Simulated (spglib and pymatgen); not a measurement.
Space group P2₁ (No. 4); a = 6.951 Å, b = 7.105 Å, c = 9.150 Å, α = 90.00°, β = 107.88°, γ = 90.00°

```tsv
atom	site	symmetry	x	y	z
K	2a	1	0.2429	0.2754	0.9369
Ce	2a	1	0.2682	0.2882	0.4465
Ge	2a	1	0.7177	0.2546	0.3192
Se	2a	1	0.9206	0.2513	0.1548
Se	2a	1	0.4897	0.0295	0.7137
Se	2a	1	0.0749	0.6949	0.4236
Se	2a	1	0.4683	0.0109	0.2719
```

### Question
List the spots of the zero-order Laue zone for the beam along [101].

### Answer
one of each Friedel pair, out to 0.50 1/Å (kinematic intensities, thin crystal, no double diffraction; above 0.5 % of the strongest):

| hkl | g (1/Å) | d (Å) | I (%) |
|---|---|---|---|
| 1 1 -1 | 0.213 | 4.704 | 5.1 |
| 1 -1 -1 | 0.213 | 4.704 | 5.1 |
| 020 | 0.281 | 3.553 | 57 |
| 2 0 -2 | 0.319 | 3.139 | 100 |
| 1 2 -1 | 0.323 | 3.092 | 7.9 |
| 1 -2 -1 | 0.323 | 3.092 | 7.9 |
| 2 1 -2 | 0.348 | 2.871 | 65 |
| 2 -1 -2 | 0.348 | 2.871 | 65 |
| 2 2 -2 | 0.425 | 2.352 | 2.0 |
| 2 -2 -2 | 0.425 | 2.352 | 2.0 |
| 1 3 -1 | 0.451 | 2.216 | 4.9 |
| 1 -3 -1 | 0.451 | 2.216 | 4.9 |
| 3 0 -3 | 0.478 | 2.092 | 4.7 |
| 3 1 -3 | 0.498 | 2.007 | 12 |
| 3 -1 -3 | 0.498 | 2.007 | 12 |

Coordinates from mp-21176 of the Materials Project (computed, not measured). Analysis: spglib and pymatgen, 0.01 Å.
